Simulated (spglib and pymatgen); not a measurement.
An unreduced description of a crystal follows.

```
TbAlCu4
1.0
   -0.55611     1.77932     6.29833
   -2.02327    -5.23132    -3.41817
    3.46101    -1.61749    -3.50285
Al Cu Tb
1 4 1
Direct
  0.52364   0.30831   0.45598
  0.19136   0.47603   0.78826
  0.85698   0.64165   0.12265
  0.19136   0.47603   0.29141
  0.68821   0.97288   0.78826
  0.19031   0.97498   0.78931
```

**Question.** Determine the space group and list the independent atoms.

**Answer.** Hexagonal, point group -6m2, Pearson symbol hP6; the primitive cell holds 6 atoms. Sites, in one of the equivalent choices of origin:

Space group P-6m2 (No. 187); a = 5.183 Å, b = 5.183 Å, c = 4.035 Å, α = 90.00°, β = 90.00°, γ = 120.00°

```csv
atom,site,symmetry,x,y,z
Tb,1a,-6m2,0.0000,0.0000,0.0000
Al,1c,-6m2,0.3333,0.6667,0.0000
Cu,1e,-6m2,0.6667,0.3333,0.0000
Cu,3k,mm2,0.5010,0.0021,0.5000
```

Coordinates from mp-1217579 of the Materials Project (computed, not measured). Worked out with spglib and pymatgen to 0.01 Å.
